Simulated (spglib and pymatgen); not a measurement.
**Ho(CoGe)₂ in I4/mmm**

Space group I4/mmm (No. 139); a = 3.9109 Å, b = 3.9109 Å, c = 10.0261 Å, α = 90.00°, β = 90.00°, γ = 90.00°

| atom | site | symmetry | x | y | z |
|---|---|---|---|---|---|
| Ho | 2a | 4/mmm | 0.0000 | 0.0000 | 0.0000 |
| Co | 4d | -4m2 | 0.0000 | 0.5000 | 0.2500 |
| Ge | 4e | 4mm | 0.0000 | 0.0000 | 0.3724 |

### Question
List all atoms of the conventional cell.

### Answer
10 atoms, in fractional coordinates:

| atom | x | y | z |
|---|---|---|---|
| Ho | 0.0000 | 0.0000 | 0.0000 |
| Ho | 0.5000 | 0.5000 | 0.5000 |
| Co | 0.0000 | 0.5000 | 0.2500 |
| Co | 0.0000 | 0.5000 | 0.7500 |
| Co | 0.5000 | 0.0000 | 0.2500 |
| Co | 0.5000 | 0.0000 | 0.7500 |
| Ge | 0.0000 | 0.0000 | 0.3724 |
| Ge | 0.0000 | 0.0000 | 0.6276 |
| Ge | 0.5000 | 0.5000 | 0.1276 |
| Ge | 0.5000 | 0.5000 | 0.8724 |

Structure: Materials Project mp-4415, relaxed with DFT. Worked out with spglib and pymatgen to 0.01 Å.
